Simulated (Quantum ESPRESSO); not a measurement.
```
AlCsRb2F6
1.0
    0.00000     4.64596     4.64596
    4.64596     0.00000     4.64596
    4.64596     4.64596     0.00000
Cs Rb Al F
1 2 1 6
Cartesian
  4.64596   4.64596   4.64596
  6.96895   6.96895   6.96895
  2.32298   2.32298   2.32298
  0.00000   0.00000   0.00000
  1.84110   4.64596   4.64596
  7.45083   4.64596   4.64596
  4.64596   1.84110   4.64596
  4.64596   7.45083   4.64596
  4.64596   4.64596   1.84110
  4.64596   4.64596   7.45083
```
The cell comes from the Materials Project (a computed structure). It is CsRb2AlF6 in Fm-3m; whether this form has been observed was not checked. Stability against distortions was not tested.

A lattice sum over point charges, one formal value an element (Cs +1, Rb +1, Al +3, F -1), with no Sternheimer factor, costs far less than a self-consistent run. Taken along the main axis of each site's self-consistent tensor, it gives:

```
site                         V along that axis, point charges (a.u.)
---------------------------  ---------------------------------------
F (atoms 5, 6, 7, 8, 9, 10)                                    0.119
```

### Question
How do the values of a PBE PAW density (pw.x of a modified build of Quantum ESPRESSO, JTH datasets) with the all-electron reconstruction of Petrilli and co-workers compare?

### Answer
```json
[
 {"site": "F", "Vzz, PAW (a.u.)": "0.566", "PAW over point charges": "4.7"}
]
```
  Cores are frozen. Against all-electron runs on small test molecules, this scheme's |Vzz| missed by −6 to +4 % (−29 % in KF) on F.
